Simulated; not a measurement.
# NaSrI3 (cubic perovskite) (Pm-3m): a band-gap study from PBE to G0W0 at the band limit, part 2 of 2

Wanted: the gap of NaSrI3 (cubic perovskite) (Pm-3m) by functionals, hybrids and G0W0, carried to the basis limit, with what remains uncertain.

Density functionals, hybrids, G0W0, plane waves, PAW. Known limits of the many-body steps: not at the basis limit; no spin-orbit coupling; coarse k mesh.

So far. Step 5 (HSE06): The gap stands +0.95 eV against PBE. Step 6 (G0W0, 2×2×2 mesh, 132 empty bands, screening to 36 eV): The gap on the mesh goes from 2.38 eV to 3.81 eV, a correction of +1.43 eV. Between the two edge states, bare exchange in place of the xc potential would open the gap by 6.20 eV, and correlation takes back 4.77 eV.

### 7. G0W0, 2×2×2 mesh, 522 empty bands, screening to 90 eV

Level of this step: G0W0 on PBE, plane waves, PAW.

Bands and screening cutoff are moved together, since each hides the error of the other.

Input file input.yaml:

```yaml
crystal:
  lattice:
    - [6.4585889899, 0.0, 0.0]
    - [0.0, 6.4585889899, 0.0]
    - [0.0, 0.0, 6.4585889899]
  atoms:
    - { symbol: Na, position: [0.0, 0.0, 0.0] }
    - { symbol: Sr, position: [0.5, 0.5, 0.5] }
    - { symbol: I, position: [0.5, 0.5, 0.0] }
    - { symbol: I, position: [0.5, 0.0, 0.5] }
    - { symbol: I, position: [0.0, 0.5, 0.5] }
kpoints:
  mp_grid: { grid: [2, 2, 2] }
hamiltonian:
  xc: pbe
scf:
  occupations: { method: fixed }
gw:
  n_empty_bands: 522
  ecut_chi: 90.0
  qp_bands: [v2, c2]
  qp_kpoints: band_edges
  screening: { model: contour_deformation }
```

Launch:

```
$ dft run input.yaml --threads 4 --pin off --max-ram 17510MiB --backend cpu --events-out ev --progress --plain --runs-dir out
```

Numbers of over 12 decimals in the logs are rounded to 6 here.

Output:

```text
[...]
Crystal: 5 atoms, lattice volume = 269.410 Å³
Basis set: ecut = 420 eV, 5257 PW (Γ)
Bands: 42, of which v1, the nominal top of the filled ones, is band 35 counted from 1 (34 counted from 0)
Symmetry: 48 space group operations
[...]
k-points: 4 of 8
[...]
SCF iter   1: F=—  HF=-27575.887175 eV  |F-HF|=—  |Δ(HF+E_count)|=         —  Δρ=5.74e-4  dr2=1.74e-3  ethr=1.77e-3  ⟨swp⟩=6.2  Hψ=620  notcnv=0  defer=17
[...]
SCF iter   6: F=-27575.889105 eV  HF=-27575.889105 eV  |F-HF|=1.02e-8  |Δ(HF+E_count)|=   7.50e-7  Δρ=4.08e-6  dr2=6.66e-8  ethr=1.43e-10  ⟨swp⟩=17.5  Hψ=965  notcnv=0
SCF 1 converged in 6 iterations: F = -27575.889105 eV  dr2 = 6.66e-8
[...]
G₀W₀ screening: q 1/4
[... further progress lines ...]
SCF converged after 6 iterations
Free energy (F): -27575.889105 eV
[...]
Internal energy: -27575.889105 eV  (E = F + TS)
E sigma→0 (E₀):  -27575.889105 eV
Fermi energy:    1.636414 eV
[...]
--- Band table (eV) ---
  k-point 0: bands = [... 31 lower, 1.1531, 1.3562, 1.3562, 1.3562, 4.0186, 5.8319, 5.8319, 5.8319, ... 3 higher]
  k-point 1: bands = [... 31 lower, 0.8422, 1.0557, 1.2908, 1.2908, 5.0139, 5.9205, 6.0458, 6.8400, ... 3 higher]
  k-point 2: bands = [... 31 lower, 0.8602, 0.8608, 0.8608, 1.6305, 5.0609, 7.0171, 7.0179, 7.0256, ... 3 higher]
  k-point 3: bands = [... 31 lower, 0.3482, 1.6364, 1.6364, 1.6364, 4.4362, 7.3737, 7.3737, 7.3737, ... 3 higher]
[...]
0    34      1.3562   -17.3237     1.8106   -14.2027  0.7729     0.0024     0.0458  root
     0    35      1.3562   -17.3237     1.8106   -14.2027  0.7729     0.0024     0.0458  root
     0    36      4.0186    -2.3990    -2.6123    -5.5239  0.8329     4.5359     4.5312  root
     0    37      5.8319    -4.9219    -3.5651    -9.2672  0.8039     6.6235     6.6120  root
     1    34      1.2908   -17.1994     1.8544   -14.0205  0.7704    -0.0799    -0.0337  root
     1    35      1.2908   -17.1994     1.8544   -14.0205  0.7704    -0.0799    -0.0337  root
     1    36      5.0139    -3.3857    -2.7144    -6.7852  0.8183     5.7100     5.6989  root
     1    37      5.9205    -5.0588    -3.6454    -9.5181  0.8019     6.7473     6.7345  root
     2    34      0.8608   -16.1904     1.9661   -12.8583  0.7621    -0.5634    -0.5052  root
     2    35      1.6305   -17.3085     1.7843   -14.2337  0.7709     0.2980     0.3400  root
     2    36      5.0609    -2.7328    -2.7531    -6.2030  0.8194     5.7906     5.7780  root
     2    37      7.0171    -7.0909    -4.0326   -12.2279  0.7934     8.1483     8.1215  root
     3    34      1.6364   -17.3320     1.7859   -14.2565  0.7709     0.3049     0.3468  root
     3    35      1.6364   -17.3320     1.7859   -14.2565  0.7709     0.3049     0.3468  root
     3    36      4.4362    -1.9414    -2.6145    -5.1547  0.8303     5.0423     5.0350  root
     3    37      7.3737    -3.9110    -3.2075    -7.6234  0.8107     7.8837     7.8786  root
```

Run time: 59 s. Hardware: 4 threads of Arm Neoverse V2, shared host; peak memory 2.9 GiB; 3.8 min of CPU time.

This step gave:

```
bands summed                                 : 557
RPA ε∞ on this mesh (eigenvalues)            : 3.008, 3.008, 3.008
plane waves in the screening matrix          : 485
q-points in the mesh                         : 8
G0W0 gap on the mesh                         : 4.184 eV
k of the valence top                         : -0.5, -0.5, -0.5
k of the conduction bottom                   : 0, 0, 0
starting gap on the mesh                     : 2.382 eV
Z at the valence top                         : 0.7709
Z at the conduction bottom                   : 0.8329
least direct G0W0 gap on the computed points : 4.485 eV
```

Against the run with 2×2×2 mesh, 132 empty bands, screening to 36 eV, the gap moves by +0.37 eV.

Limits: finite bands, cutoff and mesh; no spin-orbit coupling; coarse k mesh. v1 is the top filled band, c1 the lowest empty one. The levels before and after the correction (eV, zero at the valence-band top of each column):

|  | conduction bottom | valence top |
| --- | --- | --- |
| Kohn-Sham | 2.38 | 0.00 |
| G0W0 | 4.18 | 0.00 |

|  | level | occupation | energy (eV) |
| --- | --- | --- | --- |
| Kohn-Sham | Γ v2-v1 | 2 | -0.280 |
| Kohn-Sham | Γ c1 | 0 | 2.382 |
| Kohn-Sham | Γ c2 | 0 | 4.195 |
| Kohn-Sham | (-0.5 -0.5 -0.5) v2-v1 | 2 | 0.000 |
| Kohn-Sham | (-0.5 -0.5 -0.5) c1 | 0 | 2.800 |
| Kohn-Sham | (-0.5 -0.5 -0.5) c2 | 0 | 5.737 |
| G0W0 | Γ v2-v1 | 2 | -0.301 |
| G0W0 | Γ c1 | 0 | 4.184 |
| G0W0 | Γ c2 | 0 | 6.265 |
| G0W0 | (-0.5 -0.5 -0.5) v2-v1 | 2 | 0.000 |
| G0W0 | (-0.5 -0.5 -0.5) c1 | 0 | 4.688 |
| G0W0 | (-0.5 -0.5 -0.5) c2 | 0 | 7.532 |

How the two edges are built up, in eV (the quasiparticle level is the starting level plus Σx plus Σc less Vxc):

| run | edge | start | Σx | Σc | Vxc | Z | QP |
| --- | --- | --- | --- | --- | --- | --- | --- |
| 167 bands | valence top | 1.64 | -17.33 | 2.25 | -14.26 | 0.78 | 0.81 |
| 167 bands | conduction bottom | 4.02 | -2.40 | -2.52 | -5.52 | 0.83 | 4.62 |
| 557 bands | valence top | 1.64 | -17.33 | 1.79 | -14.26 | 0.77 | 0.35 |
| 557 bands | conduction bottom | 4.02 | -2.40 | -2.61 | -5.52 | 0.83 | 4.53 |

### 8. The ladder

Times are wall times on 4 threads of Arm Neoverse V2, shared host, good to a factor of about two. G0W0 rows are gaps on the mesh, lowered by the amount that the mesh misses the start's edges, a rough step that assumes the same correction there.

| level | gap (eV) | least direct gap (eV) | time |
| --- | --- | --- | --- |
| PBE | 2.39 | 2.67 | 6.2 s |
| PBE+SOC | 2.18 | 2.34 | 27 s |
| HSE06 | 3.34 | 3.64 | 29 s |
| G0W0@PBE (132 empty bands) | 3.81 | - | 8.2 s |
| G0W0@PBE (522 empty bands) | 4.18 | - | 59 s |

### 9. Adding up the best estimate

| term | eV | running total (eV) |
| --- | --- | --- |
| G0W0 on the mesh, top rung | 4.184 | 4.184 |
| to the limit, by a line in one over the bands through the two top rungs | +0.158 | 4.343 |
| spin-orbit change, from PBE | −0.209 | 4.134 |

### 10. What came out

| Quantity | Value |
| --- | --- |
| PBE gap | 2.39 eV, indirect |
| HSE06 | 3.34 eV |
| G0W0, top rung on the mesh | 4.18 eV |
| best estimate, G0W0@PBE with spin-orbit change | 4.13 eV |
| GW settings of the top rung | 2×2×2 mesh, 522 empty bands, screening to 90 eV |
| known limits | one-shot GW, static lattice; one k mesh, untested; coarse k mesh |

The best estimate for G0W0@PBE is 4.13 eV, indirect by PBE+SOC, against 2.18 eV at the start (both with spin-orbit coupling). The limit rests on the two highest rungs, unchecked by another pair. Among the functionals HSE06 comes nearest: −1.01 eV from the estimate without its spin-orbit term (4.34 eV). All runs took 2.3 min, 48 % of it in G0W0. The 2×2×2 mesh is coarse for this cell (its supercell is 13 Å along the shortest edge). The RPA ε∞ on it, from the PBE start, is 3.01; such meshes misread the long-range screening, most where the gap is narrow. This is the ideal cubic cell; many perovskites, halides above all, are cubic only on average, and local tilts or off-centring can widen the gap.

[Paths, hosts, dates, memory and timing lines, banners, echoed tables and standing remarks are left out of the program output.]

[Logs are printed without paths, hosts, clocks, repeated set-up lines and the standing remarks that a program may print on its own settings, such as how far it seeks lower states.]

[Runs of the session that timed out or met a known fault of the program may be left out.]

[Cells called generated may have been cut or substituted from an entry of the Crystallography Open Database or the Materials Project.]

[Hosts, paths, dates, database ids (printed as entryN), source tags and the programs' standing remarks are cut or masked in the printed files.]
